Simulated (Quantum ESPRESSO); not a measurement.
A worked fit of the energy against the cutoff, with one run withheld: CsCl (P4mm, 2 atoms in the cell)

```xyz
2
Lattice="4.1406 0.0000 0.0000 0.0000 4.1406 0.0000 0.0000 0.0000 4.1406" Properties=species:S:1:pos:R:3 pbc="T T T"
Cs     0.0000     0.0000     0.0500
Cl     2.0703     2.0703     2.0703
```

Level of theory: PBE, SSSP 1.1.2 efficiency (PBE) pseudopotentials (plane waves; Quantum ESPRESSO).

Base settings: ecutwfc = 40 Ry; ecutrho = 320 Ry; occupations = smearing; smearing = fermi-dirac; degauss = 0.00147 Ry; potentials = {Cs: Cs_pbe_v1.uspp.F.UPF, Cl: cl_pbe_v1.4.uspp.F.UPF}; K_POINTS = automatic 2 2 2 0 0 0; conv_thr = 1e-10 Ry; mixing_beta = 0.7.

The last step of the ladder, which sets the zero, is ecutwfc = 96 Ry.

The starting cell has typed, rounded lattice constants, without a prior relaxation at this level. Its lattice was rescaled by up to half a per cent. One atom was moved a little off its site on purpose. The mesh is very coarse (it stands for a supercell whose shortest vector is 8 Å): a converged loop gives no converged values here.

An empirical form for the window shown: the miss falls exponentially with the largest wave vector, which goes as √cutoff: ln(ΔF) = a + b·√cutoff.

```
ecutwfc  √cutoff (√Ry)  F less the last step's (meV/atom)  ln of it
-------  -------------  ---------------------------------  --------
20 Ry            4.472                              85.91     4.453
22 Ry            4.690                                  ?         ?
24 Ry            4.899                              34.65     3.545
28 Ry            5.292                              11.50     2.442
32 Ry            5.657                               3.78     1.330
```

Question: Fit the line to the 4 rows given and predict the withheld one.

Answer: Means: x̄ = 5.0800, ȳ = 2.9425. Σ(x − x̄)(y − ȳ) = -2.064 and Σ(x − x̄)² = 0.7803, so b = -2.645 and a = ȳ − b·x̄ = 16.379; ΔF halves for each 0.26 in √cutoff. The largest residual of the fitted rows is 0.12. At x = 4.690 the line gives 3.974, that is 53.2 meV/atom. The run gave 53.24 meV/atom, a miss of 0.04 meV/atom (0 %). The table is a window of a longer ladder. The rows were chosen because the form fits them, the withheld one included, so this shows the method and is no test of the form.

Left out of this page: 10 runs of the series outside the window shown, repeating another row's setting, or not comparable.
